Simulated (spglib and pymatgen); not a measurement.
# KCr3O8 in C2/m

Space group C2/m (No. 12); a = 8.540 Å, b = 5.447 Å, c = 7.624 Å, α = γ = 90.00°, β = 95.09°

```csv
atom,site,symmetry,x,y,z
K,2a,2/m,0.0000,0.0000,0.0000
Cr,2c,2/m,0.5000,0.5000,0.5000
Cr,4i,m,0.1260,0.5000,0.2948
O,4i,m,0.2246,0.0000,0.5534
O,4i,m,0.6829,0.0000,0.0996
O,8j,1,0.0172,0.2478,0.3185
```

Problem. Generate every atomic position in the conventional cell.

Solution. 24 atoms, in fractional coordinates:

```json
[
 {"atom": "K", "x": "0.0000", "y": "0.0000", "z": "0.0000"},
 {"atom": "K", "x": "0.5000", "y": "0.5000", "z": "0.0000"},
 {"atom": "Cr", "x": "0.0000", "y": "0.0000", "z": "0.5000"},
 {"atom": "Cr", "x": "0.5000", "y": "0.5000", "z": "0.5000"},
 {"atom": "Cr", "x": "0.1260", "y": "0.5000", "z": "0.2948"},
 {"atom": "Cr", "x": "0.3740", "y": "0.0000", "z": "0.7052"},
 {"atom": "Cr", "x": "0.6260", "y": "0.0000", "z": "0.2948"},
 {"atom": "Cr", "x": "0.8740", "y": "0.5000", "z": "0.7052"},
 {"atom": "O", "x": "0.2246", "y": "0.0000", "z": "0.5534"},
 {"atom": "O", "x": "0.2754", "y": "0.5000", "z": "0.4466"},
 {"atom": "O", "x": "0.7246", "y": "0.5000", "z": "0.5534"},
 {"atom": "O", "x": "0.7754", "y": "0.0000", "z": "0.4466"},
 {"atom": "O", "x": "0.1829", "y": "0.5000", "z": "0.0996"},
 {"atom": "O", "x": "0.3171", "y": "0.0000", "z": "0.9004"},
 {"atom": "O", "x": "0.6829", "y": "0.0000", "z": "0.0996"},
 {"atom": "O", "x": "0.8171", "y": "0.5000", "z": "0.9004"},
 {"atom": "O", "x": "0.0172", "y": "0.2478", "z": "0.3185"},
 {"atom": "O", "x": "0.0172", "y": "0.7522", "z": "0.3185"},
 {"atom": "O", "x": "0.4828", "y": "0.2522", "z": "0.6815"},
 {"atom": "O", "x": "0.4828", "y": "0.7478", "z": "0.6815"},
 {"atom": "O", "x": "0.5172", "y": "0.2522", "z": "0.3185"},
 {"atom": "O", "x": "0.5172", "y": "0.7478", "z": "0.3185"},
 {"atom": "O", "x": "0.9828", "y": "0.2478", "z": "0.6815"},
 {"atom": "O", "x": "0.9828", "y": "0.7522", "z": "0.6815"}
]
```

The structure is the DFT-relaxed one (GGA, GGA+U or r2SCAN) of Materials Project entry mp-19335. Worked out with spglib and pymatgen to 0.01 Å.
